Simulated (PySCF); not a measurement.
Gas-phase reaction: 3 GaH₃.NH₃ + 4 C₃H₅ (allyl) → 3 Ga(CH₃)₂NH₂ + 2 C₃H₇ (n-propyl)

Computed with PySCF and rigid-rotor harmonic-oscillator thermochemistry at 1 bar. † marks an energy on the PBE0/def2-TZVP geometry and frequencies; other levels use their own. MP2 freezes the core. 6-31G* has spherical d functions here. Open shells (unrestricted): C₃H₅ (allyl) (multiplicity 2), C₃H₇ (n-propyl) (multiplicity 2); the rest are closed-shell singlets. B3LYP is the form with VWN-RPA correlation. Ga: all electrons, no relativistic terms. Adducts (GaH₃.NH₃) have no counterpoise correction, and HF, PBE, BLYP, B3LYP and PBE0 lack dispersion. GaH₃.NH₃, Ga(CH₃)₂NH₂: computed as isolated molecules; such fragments, hydroxides, amides, oligomers or adducts are transient or little studied in the gas. MP2 isn't extrapolated to the basis-set limit. Warning, spin contamination: C₃H₅ (allyl) (HF/def2-TZVP†, MP2/def2-SVP†).

```csv
level,"ΔH°(298 K), kJ"
B3LYP/6-31G*,-568
B3LYP/def2-TZVP†,?
BLYP/def2-TZVP†,-533
HF/def2-TZVP†,?
MP2/def2-SVP†,-739
PBE/def2-TZVP†,?
PBE0/def2-QZVP†,-654
r2SCAN/def2-TZVP†,-602
LDA/def2-TZVP†,?
ωB97M-V/def2-TZVP†,-652
```

**Question.** What belongs in the gaps?

**Answer.** 
- B3LYP/def2-TZVP†, ΔH°(298 K), kJ: -570
- HF/def2-TZVP†, ΔH°(298 K), kJ: -398
- PBE/def2-TZVP†, ΔH°(298 K), kJ: -622
- LDA/def2-TZVP†, ΔH°(298 K), kJ: -713
